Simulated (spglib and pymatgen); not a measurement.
## Gd3NbO7 in Cmcm

Space group Cmcm (No. 63); a = 7.4941 Å, b = 10.6464 Å, c = 7.5918 Å, α = β = γ = 90.00°

```tsv
atom	site	symmetry	x	y	z
Gd	4b	2/m..	0.0000	0.5000	0.0000
Gd	8g	..m	0.2675	0.2675	0.2500
Nb	4a	2/m..	0.0000	0.0000	0.0000
O	16h	1	0.1972	0.1239	0.0317
O	4c	m2m	0.0000	0.3707	0.2500
O	4c	m2m	0.0000	0.6360	0.2500
O	4c	m2m	0.0000	0.0664	0.7500
```

How many optical modes are there at Γ, of which symmetry, and which show in IR and Raman spectra?

Point group mmm, 22 atoms in the primitive cell, 66 modes. Γ = 8Ag + 8B1g + 4B2g + 7B3g + 6Au + 11B1u + 12B2u + 10B3u. Acoustic: B1u + B2u + B3u. IR active: 10B1u + 11B2u + 9B3u. Raman active: 8Ag + 8B1g + 4B2g + 7B3g. Silent: 6Au. (Labels as in phonopy's character tables, standard setting.)

The structure is the DFT-relaxed one (GGA, GGA+U or r2SCAN) of Materials Project entry mp-1191890. (spglib and pymatgen; tolerance 0.01 Å.)
